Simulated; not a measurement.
# AlP in Fm-3m

Space group Fm-3m (No. 225); a = 5.069 Å, b = 5.069 Å, c = 5.069 Å, α = 90.00°, β = 90.00°, γ = 90.00°

```tsv
atom	site	symmetry	x	y	z
Al	4a	m-3m	0.0000	0.0000	0.0000
P	4b	m-3m	0.5000	0.5000	0.5000
```

How many optical modes are there at Γ, of which symmetry, and which show in IR and Raman spectra?

Point group m-3m, 2 atoms in the primitive cell, 6 modes. Γ = 2T1u. Acoustic: T1u. IR active: T1u. Raman active: none. Silent: none. (Labels as in phonopy's character tables, standard setting.)

Cell and atoms are relaxed ones (PBE, not spin-polarised, no dispersion term). The cell is a decorated prototype, which may or may not be a known phase. Analysis: spglib and pymatgen, 0.01 Å.
